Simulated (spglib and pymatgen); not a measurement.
```yaml
crystal:
  lattice:
    - [7.21209, 0.00000, 0.00000]
    - [0.00000, 5.24714, 3.01197]
    - [0.00000, -5.24714, 3.01197]
  atoms:
    - { symbol: Li, position: [0.24525, 0.91733, 0.30227] }
    - { symbol: Li, position: [0.75475, 0.30227, 0.91733] }
    - { symbol: Li, position: [0.75475, 0.91733, 0.30227] }
    - { symbol: Li, position: [0.24525, 0.30227, 0.91733] }
    - { symbol: Li, position: [0.50000, 0.62499, 0.62499] }
    - { symbol: P, position: [0.00000, 0.56119, 0.56119] }
    - { symbol: S, position: [0.00000, 0.60237, 0.92191] }
    - { symbol: S, position: [0.00000, 0.92191, 0.60237] }
    - { symbol: S, position: [0.23355, 0.36290, 0.36290] }
    - { symbol: S, position: [0.76645, 0.36290, 0.36290] }
    - { symbol: Cl, position: [0.50000, 0.03589, 0.68247] }
    - { symbol: Cl, position: [0.50000, 0.68247, 0.03589] }
```

Q: Give the reciprocal lattice vectors (with 2π) and the volume of the Brillouin zone.

A: rows in 1/Å:
```
 0.8712   0.0000   0.0000
 0.0000   0.5987   1.0430
 0.0000  -0.5987   1.0430
```

Zone volume 1.088 Å⁻³.

Q: Reduce the Γ-centred 6×8×8 Monkhorst–Pack mesh by symmetry and time reversal: how many points are left?

A: 84 of 384.

The structure is the DFT-relaxed one (GGA, GGA+U or r2SCAN) of Materials Project entry mp-1040450. By spglib and pymatgen, symprec 0.01 Å.
